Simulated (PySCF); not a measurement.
CH₄O₂Si, SMILES O=C(O)[SiH3]. Atoms are numbered in the order given.

```xyz
8

O      1.0108     1.3000     0.2145
C      0.5420     0.1997     0.0733
O      1.3031    -0.9152     0.0656
Si    -1.3309    -0.1970    -0.1591
H      2.2255    -0.6288     0.1905
H     -1.5087    -0.9214    -1.4470
H     -2.0723     1.0894    -0.1671
H     -1.7749    -1.0587     0.9703
```

Geometry: ωB97X-D3(BJ)/def2-SVP. The values are those of a single conformer.

Level of theory: PySCF with PBE/def2-TZVPD.

Mulliken values depend strongly on the basis, most of all with diffuse functions as here. Atomic charges (e):

```json
[
 {"atom": "O1", "Mulliken": "-0.40", "meta-Löwdin": "-0.41"},
 {"atom": "C2", "Mulliken": "0.44", "meta-Löwdin": "0.30"},
 {"atom": "O3", "Mulliken": "-0.31", "meta-Löwdin": "-0.44"},
 {"atom": "Si4", "Mulliken": "0.01", "meta-Löwdin": "0.38"},
 {"atom": "H5", "Mulliken": "0.25", "meta-Löwdin": "0.34"},
 {"atom": "H6", "Mulliken": "0.00", "meta-Löwdin": "-0.06"},
 {"atom": "H7", "Mulliken": "0.00", "meta-Löwdin": "-0.06"},
 {"atom": "H8", "Mulliken": "0.00", "meta-Löwdin": "-0.06"}
]
```
